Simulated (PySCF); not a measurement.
Gas-phase reaction: 2 CH₃SiHCl₂ + C₂H₄ = 2 (CH₃)₂SiCl₂

Computed with PySCF and rigid-rotor harmonic-oscillator thermochemistry at 1 bar. † marks an energy on the PBE0/def2-TZVP geometry and frequencies; other levels use their own. MP2 freezes the core. All species are closed-shell singlets. MP2 isn't extrapolated to the basis-set limit.

M06-2X/def2-TZVP† gives ΔH°(298 K) = -206 kJ.

Task: What do MP2/def2-SVP†, PBE0/def2-QZVP†, PBE0/def2-TZVP give?

Result: MP2/def2-SVP†: -206 kJ; PBE0/def2-QZVP†: -209 kJ; PBE0/def2-TZVP: -209 kJ. For scale, ΔH°(298 K) is -206 kJ at this level, -210 kJ at ωB97M-V/def2-TZVP†, and runs from -242 to -72 kJ over the 19 levels computed.
